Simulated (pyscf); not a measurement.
This saddle point was located with ωB97X-D3(BJ)/def2-SVP in PySCF.

```xyz
16

Si     1.2860    -0.9822     0.8389
Si     0.3390    -0.4615    -1.2143
Ge    -1.6045     1.2776    -0.8416
Si    -0.4027     2.4871     0.8059
H      1.4878    -2.4483     0.9390
H      2.6053    -0.2858     0.9751
H      0.3822    -0.4566     1.8970
H      0.2903    -1.3901    -2.3654
H      0.8982     0.8230    -1.7748
H     -3.0477     0.9672    -0.4300
H     -1.5629     1.8777    -2.2496
H     -0.8553     2.0383     2.1489
H     -0.6959     3.9369     0.6234
H      1.0537     2.2354     0.6322
Cl    -1.4555    -2.1371    -0.1212
H     -1.3128    -0.4381    -0.7998
```

Surface: singlet, charge 0. Lowest wavenumbers (cm⁻¹): 767i, 49, 87, 120, 130.

Problem. What reaction is this the transition state of?

Solution. H₃Si–SiH₂–GeH₂–SiH₃ + hydrogen chloride (HCl) <-> H₃Si–SiH₂–Cl + H₃Si–GeH₃, a four-centre exchange read from left to right: Ge–Si, Cl–H broken and Cl–Si, Ge–H formed. At ωB97M-D3(BJ)/def2-TZVP it lies +35.1 kcal/mol from the left side and +51.5 kcal/mol from the right (each side as separated species at their lowest minima found). At the saddle there is also a short H–Si contact that neither side keeps. This is the saddle that the search found; another between the same sides may lie lower. Elements up to Kr have no core potential and no relativistic terms here.
